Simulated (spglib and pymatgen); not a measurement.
# EuCo2SiGe: a form to analyse

A powder of EuCo2SiGe is tetragonal.

Simulated powder pattern, Cu Kα1, λ = 1.54056 Å (kinematic, ideal powder, no thermal factors, no anomalous dispersion; the 18 strongest lines at most, above 1 %, up to 2θ = 90°):

| 2θ (°) | I/Imax (%) |
|---|---|
| 24.06 | 30 |
| 31.92 | 17 |
| 34.66 | 87 |
| 35.02 | 11 |
| 36.53 | 100 |
| 45.77 | 51 |
| 50.10 | 24 |
| 52.36 | 7.7 |
| 58.66 | 38 |
| 58.90 | 9.6 |
| 63.80 | 23 |
| 66.72 | 16 |
| 70.18 | 17 |
| 73.99 | 5.5 |
| 77.42 | 8.3 |
| 77.63 | 4.1 |
| 78.54 | 20 |
| 87.90 | 4.9 |

Question: What lattice and cell parameters give these lines?

Answer: Centring I, a = b = 3.9619 Å, c = 10.2406 Å, α = β = γ = 90.00°. Lines: 24.06° (101), 31.92° (110), 34.66° (103), 35.02° (004), 36.53° (112), 45.77° (200), 50.10° (105), 52.36° (211), 58.66° (213), 58.90° (204), 63.80° (116), 66.72° (220), 70.18° (215), 73.99° (008), 77.42° (303), 77.63° (224), 78.54° (312), 87.90° (305). The structure behind the pattern has space group I4mm (No. 107); the lines alone need not fix it.

The structure is the DFT-relaxed one (GGA, GGA+U or r2SCAN) of Materials Project entry mp-1225172. By spglib and pymatgen, symprec 0.01 Å.
